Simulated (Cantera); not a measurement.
A Cantera script and what it prints.

```python
import numpy as np
import cantera as ct

gas_names = """
    N2 NO
""".split()
cond_names = """
    AL2O3(a) AL2O3(L) AL(cr) AL(L)
""".split()


# ... load() reads the species with a 1 bar reference pressure and builds the phases ...
species = {s.name: s for s in load("nasa_gas.yaml", gas_names) + load("nasa_condensed.yaml", cond_names)}
# Each term lists the table entries of one substance; the one whose range holds T is used.
reactions = {
    '3 N2(g) + 2 Al2O3 = 4 Al + 6 NO(g)':
        [(-3, ['N2']), (-2, ['AL2O3(a)', 'AL2O3(L)']), (4, ['AL(cr)', 'AL(L)']), (6, ['NO'])],
}


def pick(names, T):
    return next(species[n] for n in names if species[n].thermo.min_temp <= T <= species[n].thermo.max_temp)


results = []
for label, terms in reactions.items():
    print(label)
    print("     T/K   dH/kJ  dS/(J/K)   dG/kJ   log10 K")
    for T in [550, 650, 750, 850, 950, 1050]:
        used = [(nu, pick(names, T)) for nu, names in terms]
        dH = sum(nu * s.thermo.h(T) for nu, s in used) / 1e6
        dS = sum(nu * s.thermo.s(T) for nu, s in used) / 1e3
        dG = dH - T * dS / 1e3
        logK = -dG * 1e6 / (ct.gas_constant * T * np.log(10))
        results.append((label, T, dH, dS, dG, logK, [s.name for _, s in used]))
        print(f"{T:8g} {dH:8.1f} {dS:8.1f} {dG:8.1f} {logK:8.2f}")
```

It prints:

```
3 N2(g) + 2 Al2O3 = 4 Al + 6 NO(g)
     T/K   dH/kJ  dS/(J/K)   dG/kJ   log10 K
     550   3899.5    703.6   3512.6  -333.59
     650   3897.9    700.9   3442.3  -276.62
     750   3896.3    698.5   3372.4  -234.87
     850   3894.9    696.8   3302.6  -202.95
     950   3936.7    741.6   3232.2  -177.72
    1050   3935.1    739.9   3158.2  -157.11
```

Standard-state values (1 bar) from the NASA 1993 polynomials, evaluated with Cantera. Condensed species are held in their standard states even where they would react or evaporate.
